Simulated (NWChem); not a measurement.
System meant: CH4CdSe; SMILES [CH3][Cd][SeH]

Input file for NWChem:

```
start job
memory heap 200 mb stack 900 mb global 1100 mb
geometry units angstroms noautoz
  Cd     0.187238    -0.697305     0.001269
  C      0.736737    -2.736808     0.005420
  H      0.266038    -3.260746    -0.839144
  H      0.416908    -3.215067     0.942713
  H      1.828731    -2.834877    -0.083804
  Se    -0.433367     1.697520    -0.008608
  H     -1.830452     1.375372     0.328921
end
basis spherical
  Cd library def2-svp
  C library def2-svp
  H library def2-svp
  Se library def2-svp
end
ecp
  Cd library def2-ecp
end
dft
  xc pbe0
  iterations 4
  mulliken
end
task dft energy
```

End of the output:

```
    Atom       Charge   Shell Charges
 -----------   ------   -------------------------------------------------------
    1 Cd  20    19.70   0.01  1.02  0.94  0.64  0.35  5.64  0.70  0.37  8.64  1.40  0.00
    2 C    6     6.31   1.96  0.59  0.36  1.84  1.52  0.04
    3 H    1     0.96   0.62  0.26  0.07
    4 H    1     0.96   0.62  0.26  0.07
    5 H    1     0.96   0.62  0.26  0.07
    6 Se  34    34.11   2.00  2.00  1.96  1.07  0.64  5.99  5.80  2.05  2.55  7.83  2.03  0.19
    7 H    1     1.00   0.59  0.34  0.07

 center of mass
 --------------
 x =   0.01666378 y =   0.12636350 z =  -0.00004539

 moments of inertia (a.u.)
 ------------------
        1546.792242159146           0.000000000000          -0.000000000000
           0.000000000000          19.201295248902           0.000000000000
          -0.000000000000           0.000000000000        1554.476477205666

     Multipole analysis of the density
     ---------------------------------

     L   x y z        total         alpha         beta         nuclear
     -   - - -        -----         -----         ----         -------
     0   0 0 0      0.000000    -32.000000    -32.000000     64.000000

     1   1 0 0     -0.211314      0.102422      0.102422     -0.416158
     1   0 1 0     -0.767213    -19.502167    -19.502167     38.237121
     1   0 0 1      0.000061     -0.003254     -0.003254      0.006568

     2   2 0 0    -32.445554    -22.846209    -22.846209     13.246865
     2   1 1 0     -1.087175      1.865351      1.865351     -4.817877
     2   1 0 1      0.000202      0.000133      0.000133     -0.000064
     2   0 2 0    -39.051054   -371.610155   -371.610155    704.169256
     2   0 1 1     -0.001689      0.013469      0.013469     -0.028627
     2   0 0 2    -35.648482    -20.681148    -20.681148      5.713813

 ------------------------------------------------------------------------
 dft energy failed                                                                                  0
 ------------------------------------------------------------------------
 ------------------------------------------------------------------------
  current input line :
    26: task dft energy
 ------------------------------------------------------------------------
 ------------------------------------------------------------------------
 This type of error is most commonly associated with calculations not reaching convergence criteria
 ------------------------------------------------------------------------
 For more information see the NWChem manual at https://nwchemgit.github.io

0:dft energy failed:Received an Error in Communication
```

Question: Can this run be used? If not, why, and what is the fix?

Answer: Convergence was not reached. Cause: the SCF was allowed too few iterations. This input runs:
```
start job
memory heap 200 mb stack 900 mb global 1100 mb
geometry units angstroms noautoz
  Cd     0.187238    -0.697305     0.001269
  C      0.736737    -2.736808     0.005420
  H      0.266038    -3.260746    -0.839144
  H      0.416908    -3.215067     0.942713
  H      1.828731    -2.834877    -0.083804
  Se    -0.433367     1.697520    -0.008608
  H     -1.830452     1.375372     0.328921
end
basis spherical
  Cd library def2-svp
  C library def2-svp
  H library def2-svp
  Se library def2-svp
end
ecp
  Cd library def2-ecp
end
dft
  xc pbe0
  iterations 150
  mulliken
end
task dft energy
```
It converges to -2609.15410 Ha (PBE0/def2-SVP with def2 effective core potentials on Cd).
